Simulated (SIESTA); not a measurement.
A self-consistent single point of the (111) slab of NiSi2 (cut from a parent of space group no. 225; 6 atoms in the cell) with SIESTA.

Computed with GGA PBE, numerical atomic orbitals DZP, PseudoDojo PBE standard norm-conserving potentials (rewritten from UPF to PSML) (SIESTA).

```
CELL_PARAMETERS angstrom
      3.81397     0.00000     0.00000
      1.90699     3.30300     0.00000
      0.00000     0.00000    18.67109
ATOMIC_POSITIONS crystal
  Ni 0.00000 0.00000 0.41661
  Ni 0.33333 0.33333 0.58339
  Si 0.66667 0.66667 0.37491
  Si 0.33333 0.33333 0.45830
  Si 0.00000 0.00000 0.54170
  Si 0.66667 0.66667 0.62509
```

Reference input (self-consistent single point, DFT, GGA PBE, numerical atomic orbitals DZP, PseudoDojo PBE standard norm-conserving potentials (rewritten from UPF to PSML)): XC.functional = GGA; XC.authors = PBE; potentials = PseudoDojo PBE standard; PAO.BasisSize = DZP; PAO.EnergyShift = 0.01 Ry; MeshCutoff = 300 Ry; kgrid.MonkhorstPack = 5 5 1; OccupationFunction = MP; OccupationMPOrder = 0; ElectronicTemperature = 100 meV; MaxSCFIterations = 150; SCF.Mixer.Method = Broyden. This run's input differs from it in these lines:

```diff
@@ -32,4 +32,4 @@
 %block kgrid.MonkhorstPack
-    5   0   0  0.0
-    0   5   0  0.0
+    7   0   0  0.0
+    0   7   0  0.0
     0   0   1  0.0
```

Output, abridged:

```
        iscf     Eharris(eV)        E_KS(eV)     FreeEng(eV)     dDmax    Ef(eV) dHmax(eV)
   scf:    1    -9359.058600    -9518.224796    -9518.245344  1.675984 -2.502188 45.761494
   scf:    2    -9602.746973    -9588.424085    -9588.438358  0.388457 -4.213886  2.357482
   scf:    3    -9589.337060    -9588.977170    -9588.991982  0.026034 -4.166008  1.106301
   scf:    4    -9589.204315    -9589.138269    -9589.152725  0.031259 -4.092998  0.377818
   scf:    5    -9589.209713    -9589.194207    -9589.206682  0.058388 -4.092292  0.457060
   [... 5 lines left out ...]
   scf:   11    -9589.214426    -9589.214421    -9589.226432  0.000357 -4.125774  0.004820
   scf:   12    -9589.214407    -9589.214415    -9589.226443  0.000216 -4.125586  0.002594
   scf:   13    -9589.214397    -9589.214406    -9589.226446  0.000141 -4.125423  0.001373
   scf:   14    -9589.214398    -9589.214402    -9589.226447  0.000086 -4.125328  0.000702
SCF Convergence by DM+H criterion
max |DM_out - DM_in|         :     0.0000860165
max |H_out - H_in|      (eV) :     0.0007016125
SCF cycle converged after 14 iterations

Using DM_out to compute the final energy and forces

siesta: E_KS(eV) =            -9589.2144

siesta: E_KS - E_eggbox =     -9589.2144

siesta: Atomic forces (eV/Ang):
     1    0.000012    0.000007    0.022442
     2    0.000016    0.000009   -0.022437
     3    0.000276    0.000158    0.337911
     4   -0.000418   -0.000240   -0.301702
     5    0.000391    0.000224    0.301642
     6   -0.000316   -0.000181   -0.337844
   Tot   -0.000039   -0.000023    0.000012
   Max    0.337911
   Res    0.151170    sqrt( Sum f_i^2 / 3N )
   Max    0.337911    constrained

   [... lines left out ...]
siesta: FreeEng =     -9589.226447
siesta: Cell volume =        235.209634 Ang**3
siesta:         -11.51359216         -8.83539185  kBar
   [... lines left out ...]

Mulliken Atomic Populations:
Atom #   charge [q] valence [e]  Species
     1     0.362216   17.637784  Ni
     2     0.362212   17.637788  Ni
     3    -0.232880    4.232880  Si
     4    -0.129332    4.129332  Si
     5    -0.129333    4.129333  Si
     6    -0.232883    4.232883  Si
 Total    -0.000000

siesta: Electric dipole (a.u.)  =   -0.000000   -0.000000   -0.000025
siesta: Electric dipole (Debye) =   -0.000000   -0.000000   -0.000063
```

The run converged in 14 iterations. Against the reference run the free energy goes down by 9.8 meV/atom and the largest force goes from 0.251 to 0.338 eV/Å.

The starting cell has typed, rounded lattice constants, without a prior relaxation at this level. The slab is cut from that crystal, and its faces are unrelaxed. Its lattice was rescaled by up to half a per cent. Spin polarisation is off. Values carry the incompleteness of an atom-centred basis.
